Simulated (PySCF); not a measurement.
Gas-phase reaction: GeS + 4 GeF4 → 5 GeF3 + SF

Energies from PySCF (xtb for GFN2), thermal terms from the rigid-rotor harmonic-oscillator model, ideal gas at 1 bar. † marks an energy on the PBE0/def2-TZVP geometry and frequencies; other levels use their own. CCSD(T) freezes the core. Open shells (unrestricted): GeF3 (multiplicity 2), SF (multiplicity 2, electronic degeneracy 4); the rest are closed-shell singlets. GFN2 has no spin-polarisation term. Spin-orbit splitting is ignored; it lowers the true energy and changes the entropy of SF. B3LYP is the form with VWN-RPA correlation. Ge: all electrons, no relativistic terms. GeF3: computed as isolated molecules; such fragments, hydroxides, amides, oligomers or adducts are transient or little studied in the gas. CCSD(T) isn't extrapolated to the basis-set limit; its ΔH°(298 K) is 1023.8 kJ in def2-SVP and 1011.1 kJ in def2-TZVPP. The harmonic model lacks anharmonicity and excited electronic states, which grow with temperature; levels with a mode under 35 cm⁻¹ are left out.

ΔH° and ΔS° at 298 K: B3LYP/def2-TZVP† 859 kJ, 279 J/K; BLYP/def2-TZVP† 793 kJ, 279 J/K; CCSD(T)/def2-TZVPP† 1011 kJ, 279 J/K; GFN2-xTB 382 kJ, 340 J/K; HF/def2-TZVP† 799 kJ, 279 J/K.

With the heat capacities included, give log10 K (1 bar) at 500, 1200, 1400, 1600, 2000 K from B3LYP/def2-TZVP†, BLYP/def2-TZVP†, CCSD(T)/def2-TZVPP†, GFN2-xTB, HF/def2-TZVP†.


```
T (K)  B3LYP/def2-TZVP†  BLYP/def2-TZVP†  CCSD(T)/def2-TZVPP†  GFN2-xTB  HF/def2-TZVP†
-----  ----------------  ---------------  -------------------  --------  -------------
500               -75.2            -68.3                -91.1     -22.1          -68.9
1200              -23.1            -20.2                -29.7       1.2          -20.4
1400              -17.8            -15.3                -23.5       3.5          -15.5
1600              -13.9            -11.7                -18.8       5.3          -11.9
2000               -8.4             -6.7                -12.3       7.7           -6.8
```
